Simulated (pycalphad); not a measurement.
Source of the numbers: pycalphad with the COST 507 light-alloy database (1999); pressure 1 atm. The database dates from 1999; later assessments differ in places, in temperatures and in the compounds included. Phase fractions are per mole of atoms. Kinetics are ignored, which matters at the lower temperatures.

Problem. Give the equilibrium state of Mg-3.74Zn-1.51Cu (at.%) at 477 °C.

Solution. 
```
T = 750.00 K, P = 101325 Pa, N = 1 mol of atoms
G = -32590 J/mol, H = 13185 J/mol, S = 61.03 J/(mol K)  (SER reference)
chemical potentials (J/mol): Mg -30896, Zn -62098, Cu -65833
phase             fraction      x(Mg)      x(Zn)      x(Cu)
HCP_A3              0.7731     0.9894     0.0104   0.000142
LIQUID              0.2269     0.8046     0.1294     0.0661
```

Problem. Give the equilibrium state of Mg-3.74Zn-1.51Cu (at.%) at 77 °C.

Solution. 
```
T = 350.00 K, P = 101325 Pa, N = 1 mol of atoms
G = -12918 J/mol, H = 120 J/mol, S = 37.25 J/(mol K)  (SER reference)
chemical potentials (J/mol): Mg -11546, Zn -33516, Cu -47969
phase             fraction      x(Mg)      x(Zn)      x(Cu)
HCP_A3              0.9232     0.9986     0.0014   1.99e-09
LAVES_C15           0.0437     0.3333     0.4481     0.2185
LAVES_C36           0.0331     0.3334     0.4987     0.1679
```

Database names, with the compositions (at.%) that they take in these runs: LAVES_C15: Zn 40-45 Mg 33 Cu 22-26; LAVES_C36: Zn 50 Mg 33 Cu 17. HCP_A3 is hcp.
